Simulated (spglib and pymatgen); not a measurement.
# Hf$_{2}$Al$_{3}$Co: one structure

An unreduced description of a crystal follows.

```xyz
12
Lattice="4.7447 -1.5811 -1.5278 10.8654 5.5065 1.1964 -2.7165 -2.8387 3.4508" Properties=species:S:1:pos:R:3 pbc="T T T"
Al     5.6567    -1.0320     0.0878
Al     6.1215     0.8839     4.0009
Al     1.9210    -1.6497     2.5722
Al     4.3053    -2.4442     1.8045
Al     8.4819     0.0973     3.2408
Al     9.8470     1.5238     1.5067
Co     6.3936    -1.1734     2.5227
Co    10.8122     3.7897     2.1594
Hf     3.9294     0.5690     2.0161
Hf     8.1186     3.1126     3.4441
Hf     2.6405    -1.0397    -0.3219
Hf     6.8297     1.5039     1.1061
```

**Question.** What is the symmetry of this crystal? Give space group, standard cell and sites.

**Answer.** Hexagonal, point group 6/mmm, Pearson symbol hP12; the primitive cell holds 12 atoms. Sites, in one of the equivalent choices of origin:

Space group P6₃/mmc (No. 194); a = b = 5.229 Å, c = 8.232 Å, α = β = 90.00°, γ = 120.00°

```
atom  site  symmetry       x       y       z
----  ----  --------  ------  ------  ------
Hf      4f       3m.  0.6667  0.3333  0.0607
Al      6h       mm2  0.1658  0.3317  0.2500
Co      2a      -3m.  0.0000  0.0000  0.0000
```

Coordinates from mp-1224377 of the Materials Project (computed, not measured). (spglib and pymatgen; tolerance 0.01 Å.)
